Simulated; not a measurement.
## Identify the compound from its spectrum

Method: r2SCAN, independent particles, without spin-orbit coupling, line width 0.1 eV (Gaussian); metals get a typed carrier damping. The response is along the first axis of the cell.

```
E (eV)  absorbance (%)
  0.00            0.00
  0.50            0.00
  1.00           16.40
  1.50           26.12
  2.00           38.16
  2.50           26.97
  3.00           20.48
  3.50           11.60
  4.00            9.68
  4.50            6.71
  5.00            8.27
  5.50            8.44
  6.00            8.58
  6.50            9.11
  7.00            9.03
  7.50           15.12
  8.00           14.67
```

Task: To which candidate does it belong?
A. Te2As2S sheet (P3m1)
B. TePdS sheet (P3m1)
C. TaTeP sheet (P4/nmm)

Result: A. Te2As2S sheet (P3m1): least direct gap 0.92 eV, static polarisability 31.70 Å, strongest peak along the first axis at 1.95 eV. The others: TePdS sheet (P3m1), least direct gap 0.94 eV, static polarisability 13.45 Å, strongest peak along the first axis at 1.35 eV; TaTeP sheet (P4/nmm), a metal, with a Drude term, main peak of the conductivity above 1 eV at 5.23 eV.

Note: cells built here by substitution need not match a known phase.

Measured cost of this study's runs, whether or not they are used above, on shared hosts:

| run | level | formula | atoms | k-mesh | cutoff | dense mesh | hardware | wall time |
| --- | --- | --- | --- | --- | --- | --- | --- | --- |
| cell relaxation | PBE | Te2As2S | 5 | 8×8×1 | 420 eV | – | 4 threads of AMD EPYC 9R45 (Zen 5) | 8.6 s |
| SCF and bands | PBE | Te2As2S | 5 | 8×8×1 | 420 eV | – | 4 threads of AMD EPYC 9R45 (Zen 5) | 6.2 s |
| SCF and optical response | r2SCAN | Te2As2S | 5 | 8×8×1 | 500 eV | 12×12×1 | 4 threads of AMD EPYC 9R45 (Zen 5) | 69 s |
| cell relaxation | PBE | TePdS | 3 | 8×8×1 | 420 eV | – | 4 threads of Intel Xeon 6975P-C (Granite Rapids) | 7 s |
| SCF and bands | PBE | TePdS | 3 | 8×8×1 | 420 eV | – | 4 threads of Intel Xeon 6975P-C (Granite Rapids) | 4.3 s |
| SCF and optical response | r2SCAN | TePdS | 3 | 8×8×1 | 500 eV | 15×15×1 | 4 threads of Intel Xeon 6975P-C (Granite Rapids) | 44 s |
| cell relaxation | PBE | TaTeP | 6 | 7×7×1 | 420 eV | – | 4 threads of Arm Neoverse V1 | 45 s |
| SCF and bands | PBE | TaTeP | 6 | 8×8×1 | 420 eV | – | 4 threads of Arm Neoverse V1 | 9.1 s |
| SCF and optical response | r2SCAN | TaTeP | 6 | 10×10×1 | 500 eV | 14×14×1 | 4 threads of Arm Neoverse V1 | 3.3 min |

[Logs are printed without paths, hosts, clocks, repeated set-up lines and the standing remarks that a program may print on its own settings, such as how far it seeks lower states.]
